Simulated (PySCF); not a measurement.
Gas-phase reaction: 3 TaCl₃NH + 3 Cl₂ → 3 TaCl₅ + 2 N + NH₃

Energies from PySCF, thermal terms from the rigid-rotor harmonic-oscillator model, ideal gas at 1 bar. † marks an energy on the PBE0/def2-TZVP geometry and frequencies. Open shells (unrestricted): N (multiplicity 4); the rest are closed-shell singlets. B3LYP is the form with VWN-RPA correlation. Ta: scalar-relativistic def2 core potential, no spin-orbit coupling. TaCl₃NH: computed as isolated molecules; such fragments, hydroxides, amides, oligomers or adducts are transient or little studied in the gas. The harmonic model lacks anharmonicity and excited electronic states, which grow with temperature; levels with a mode under 35 cm⁻¹ are left out. Soft modes under 120 cm⁻¹ make the harmonic entropy rough for TaCl₃NH, TaCl₅.

ΔH° and ΔS° at 298 K: B3LYP/def2-TZVP† 140 kJ, -54 J/K; BLYP/def2-TZVP† 207 kJ, -54 J/K; HF/def2-TZVP† -420 kJ, -54 J/K; M06-2X/def2-TZVP† 105 kJ, -54 J/K.

Question: With the heat capacities included, give log10 K (1 bar) at 500, 800, 1200, 1400, 1600 K from B3LYP/def2-TZVP†, BLYP/def2-TZVP†, HF/def2-TZVP†, M06-2X/def2-TZVP†.

Answer: 
```
T (K)  B3LYP/def2-TZVP†  BLYP/def2-TZVP†  HF/def2-TZVP†  M06-2X/def2-TZVP†
-----  ----------------  ---------------  -------------  -----------------
500               -17.2            -24.3           41.2              -13.6
800               -11.5            -15.9           25.0               -9.2
1200               -8.2            -11.2           16.1               -6.7
1400               -7.3             -9.8           13.6               -6.0
1600               -6.5             -8.7           11.7               -5.4
```
